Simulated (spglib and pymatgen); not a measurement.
## SbSeBr: a form to analyse

Given:

```
SbSeBr
1.0
    8.49177     0.00000     0.00000
    0.00000     4.04085     0.00000
    0.00000     0.00000    10.71346
Sb Se Br
4 4 4
Direct
  0.10981   0.25000   0.13305
  0.89019   0.75000   0.86695
  0.39019   0.75000   0.63305
  0.60981   0.25000   0.36695
  0.32398   0.25000   0.46078
  0.67602   0.75000   0.53922
  0.17602   0.75000   0.96078
  0.82398   0.25000   0.03922
  0.02670   0.25000   0.69616
  0.97330   0.75000   0.30384
  0.47330   0.75000   0.19616
  0.52670   0.25000   0.80384
```

**Question.** Reduce this cell to its standard setting and name the space group.

**Answer.** Orthorhombic, point group mmm, Pearson symbol oP12; the primitive cell holds 12 atoms. Sites, in one of the equivalent choices of origin:

Space group Pnma (No. 62); a = 8.4918 Å, b = 4.0408 Å, c = 10.7135 Å, α = 90.00°, β = 90.00°, γ = 90.00°

```tsv
atom	site	symmetry	x	y	z
Sb	4c	.m.	0.1098	0.2500	0.1330
Se	4c	.m.	0.3240	0.2500	0.4608
Br	4c	.m.	0.0267	0.2500	0.6962
```

Coordinates from mp-1209072 of the Materials Project (computed, not measured). By spglib and pymatgen, symprec 0.01 Å.
